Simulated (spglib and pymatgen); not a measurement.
# SrAl9Co2: one structure

A powder of SrAl₉Co₂ is hexagonal.

Simulated powder pattern, Cu Kα, λ = 1.54184 Å (kinematic, ideal powder, no thermal factors, no anomalous dispersion; the 18 strongest lines at most, above 1 %, up to 2θ = 90°):

```json
[
 {"2θ (°)": "13.03", "I/Imax (%)": "12"},
 {"2θ (°)": "22.68", "I/Imax (%)": "96"},
 {"2θ (°)": "22.82", "I/Imax (%)": "18"},
 {"2θ (°)": "32.39", "I/Imax (%)": "100"},
 {"2θ (°)": "34.95", "I/Imax (%)": "18"},
 {"2θ (°)": "35.05", "I/Imax (%)": "60"},
 {"2θ (°)": "42.15", "I/Imax (%)": "22"},
 {"2θ (°)": "46.30", "I/Imax (%)": "47"},
 {"2θ (°)": "46.38", "I/Imax (%)": "64"},
 {"2θ (°)": "46.61", "I/Imax (%)": "31"},
 {"2θ (°)": "52.22", "I/Imax (%)": "45"},
 {"2θ (°)": "52.43", "I/Imax (%)": "19"},
 {"2θ (°)": "62.68", "I/Imax (%)": "12"},
 {"2θ (°)": "67.62", "I/Imax (%)": "18"},
 {"2θ (°)": "67.80", "I/Imax (%)": "28"},
 {"2θ (°)": "72.28", "I/Imax (%)": "13"},
 {"2θ (°)": "81.61", "I/Imax (%)": "11"},
 {"2θ (°)": "86.34", "I/Imax (%)": "9.9"}
]
```

Task: Assign Miller indices and find the cell.

Result: Centring P, a = b = 7.843 Å, c = 3.897 Å, α = β = 90.00°, γ = 120.00°. Lines: 13.03° (1 0 -1 0), 22.68° (1 1 -2 0), 22.82° (0001), 32.39° (1 1 -2 1), 34.95° (2 1 -3 0), 35.05° (2 0 -2 1), 42.15° (2 1 -3 1), 46.30° (2 2 -4 0), 46.38° (3 0 -3 1), 46.61° (0002), 52.22° (2 2 -4 1), 52.43° (1 1 -2 2), 62.68° (4 1 -5 0), 67.62° (4 1 -5 1), 67.80° (2 2 -4 2), 72.28° (3 3 -6 0), 81.61° (4 1 -5 2), 86.34° (3 0 -3 3). The structure behind the pattern has space group P6/mmm (No. 191); the lines alone need not fix it.

Structure: Materials Project mp-16491, relaxed with DFT. (spglib and pymatgen; tolerance 0.01 Å.)
